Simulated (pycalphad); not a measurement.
All values are pycalphad results on the COST 507 light-alloy database (1999) (1 atm), not direct measurements. These are 1990s assessments: newer ones move some temperatures and phases. Diffusion is slow at the low end, where real alloys seldom reach equilibrium.

Molar enthalpy of Al-31.09W (wt.%) in equilibrium (SER reference):

```
T (K)  H (kJ/mol)          phases
-----  ----------  --------------
1850        56.83          LIQUID
1775        54.46          LIQUID
1700        52.08          LIQUID
1625        49.71          LIQUID
1575        48.13          LIQUID
1550        47.34          LIQUID
1475        41.56   LIQUID + AL4W
1400        37.94   LIQUID + AL4W
1325        34.96   LIQUID + AL4W
1250        32.26   LIQUID + AL4W
1175        29.70   LIQUID + AL4W
1075        25.69   LIQUID + AL5W
1000        23.27   LIQUID + AL5W
925         13.87  AL12W + FCC_A1
900         13.04  AL12W + FCC_A1
850         11.44  AL12W + FCC_A1
775          9.12  AL12W + FCC_A1
700          6.90  AL12W + FCC_A1
625          4.75  AL12W + FCC_A1
550          2.67  AL12W + FCC_A1
```

Cooling from 1550 K to 925 K, across the freezing range, releases 33.5 kJ/mol, or 911 J/g. The slope is 32 J/(mol K) in the liquid and 33 J/(mol K) just below the solidus, where it includes any heat of precipitation. Liquidus 1547 K, solidus 934 K. Changes were sought between steps of 25 K, so a narrower field can be missed.

Database names, with the compositions (at.%) that they take in these runs: AL4W: Al 80 W 20; AL5W: Al 83 W 17; AL12W: Al 92 W 8. FCC_A1 is fcc.
